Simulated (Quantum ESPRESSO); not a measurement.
Quantum ESPRESSO 7.5, DFT, PBE, plane waves, SSSP 1.1.2 efficiency PBE: diamond, atoms displaced (C64), 64 atoms. Basis and mesh were picked for this test and aren't claimed converged.

```fortran
&CONTROL
  calculation = 'scf'
  pseudo_dir = './pseudo'
  outdir = './out'
  tprnfor = .true.
  tstress = .false.
/
&SYSTEM
  ibrav = 0
  nat = 64
  ntyp = 1
  ecutwfc = 45
  ecutrho = 360
  occupations = 'fixed'
/
&ELECTRONS
  conv_thr = 6.4e-08
  diagonalization = 'paro'
/
ATOMIC_SPECIES
C 12.0110 C.pbe-n-kjpaw_psl.1.0.0.UPF
CELL_PARAMETERS angstrom
  7.134000000000   0.000000000000   0.000000000000
  0.000000000000   7.134000000000   0.000000000000
  0.000000000000   0.000000000000   7.134000000000
ATOMIC_POSITIONS crystal
C   0.000106000000   0.001980000000   0.997014000000
C   0.127019000000   0.116315000000   0.132085000000
C   0.004871000000   0.252487000000   0.248472000000
C   0.121268000000   0.378120000000   0.382524000000
... (57 lines of coordinates left out) ...
C   0.872017000000   0.622219000000   0.870810000000
C   0.744506000000   0.753959000000   0.500451000000
C   0.871999000000   0.873918000000   0.628660000000
K_POINTS automatic
2 2 2 0 0 0
```

```bash
OMP_NUM_THREADS=1 mpirun -np 96 pw.x -nk 8 -in pw.in
```

The program reports k-points computed: 8, bands: 128, electrons: 256, G-vectors of the density: 282545, FFT grid: 81×81×81.

It runs on a single node (AMD EPYC (Zen 5), 96 cores on 1 socket, no SMT, 12 L3 cache groups).

On 96 ranks this takes 12 s. Each time is the median wall time of two to five repeats, run one at a time on the otherwise empty machine; start-up is included. Unless noted, each process is bound to its own block of adjacent cores. The times hold for this build (conda-forge: Open MPI 5.0, OpenMP, OpenBLAS 0.3.34 (pthreads), FFTW, ScaLAPACK, ELPA). Scratch files lie in a memory file system.

Question: What should be changed to get the same answer (within 1.0 meV/atom in energy, 10 meV/Å in forces (largest component)) sooner? Keep to 96 cores.

Answer: Several could match; the one computed here: going from diagonalization = paro, diago_rmm_ndim = 4 (default) to diagonalization = rmm-davidson, diago_rmm_ndim = 2, the fastest among the values tried that keep the result.

```diff
-  diagonalization = 'paro'
+  diagonalization = 'rmm-davidson'
+  diago_rmm_ndim = 2
```

Time: 12 s to 6.2 s (1.9× as fast). The largest move is in the rest of the band solver (c_bands and wfcinit less FFTs, projectors and diagonalisation: overlaps, rotations, waiting): 4.2 s to 1.4 s. These two results differ by: energy under 0.001 meV/atom, forces (largest component) 0.98 meV/Å. Others tried: diagonalization = rmm-davidson, diago_rmm_ndim = 4 (default) (7.1 s); diagonalization = rmm-davidson, diago_rmm_ndim = 4 (default), diago_rmm_conv = true (7.1 s); diagonalization = david (default), diago_rmm_ndim = 4 (default), diago_full_acc = true (7.1 s); diagonalization = david (default), diago_rmm_ndim = 4 (default) (7.2 s); diagonalization = rmm-davidson, diago_rmm_ndim = 6 (7.3 s); diagonalization = david (default), diago_rmm_ndim = 4 (default), diago_thr_init = 1e-05 (7.7 s); diagonalization = david (default), diago_rmm_ndim = 4 (default), diago_david_ndim = 3 (7.8 s); diagonalization = david (default), diago_rmm_ndim = 4 (default), diago_david_ndim = 4 (7.9 s); diagonalization = rmm-paro, diago_rmm_ndim = 4 (default) (7.9 s); diagonalization = cg, diago_rmm_ndim = 4 (default) (36 s); diagonalization = cg, diago_rmm_ndim = 4 (default), diago_cg_maxiter = 5 (36 s).
